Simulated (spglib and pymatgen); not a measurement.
Simulated powder pattern, Cu Kα, λ = 1.54184 Å (kinematic, ideal powder, no thermal factors, no anomalous dispersion; the 14 strongest lines at most, above 1 %, up to 2θ = 90°):

```csv
2θ (°),I/Imax (%)
18.75,40
24.87,100
31.33,14
33.48,72
35.46,22
40.41,15
48.03,14
49.56,60
51.02,16
57.57,14
62.41,17
64.59,12
73.88,13
84.71,11
```

Task: Which structure gives this pattern?
A) Tb2SbO2, I4/mmm (No. 139), a = b = 3.8496 Å, c = 13.3279 Å, α = β = γ = 90.00°
B) SrVO3, Pm-3m (No. 221), a = b = c = 3.9009 Å, α = β = γ = 90.00°
C) Tb2BiO2, I4/mmm (No. 139), a = b = 3.8792 Å, c = 13.5275 Å, α = β = γ = 90.00°
D) TbVO4, I4₁/amd, origin choice 1 (No. 141), a = b = 7.1601 Å, c = 6.3067 Å, α = β = γ = 90.00°

Result: D, TbVO4, I4₁/amd, origin choice 1 (No. 141), a = b = 7.1601 Å, c = 6.3067 Å, α = β = γ = 90.00°

Other candidates: Tb2BiO2, DFT-relaxed, Materials Project mp-1068954; SrVO3, DFT-relaxed, Materials Project mp-18717; Tb2SbO2, DFT-relaxed, Materials Project mp-755713.

Structure: Materials Project mp-19121, relaxed with DFT. By spglib and pymatgen, symprec 0.01 Å.
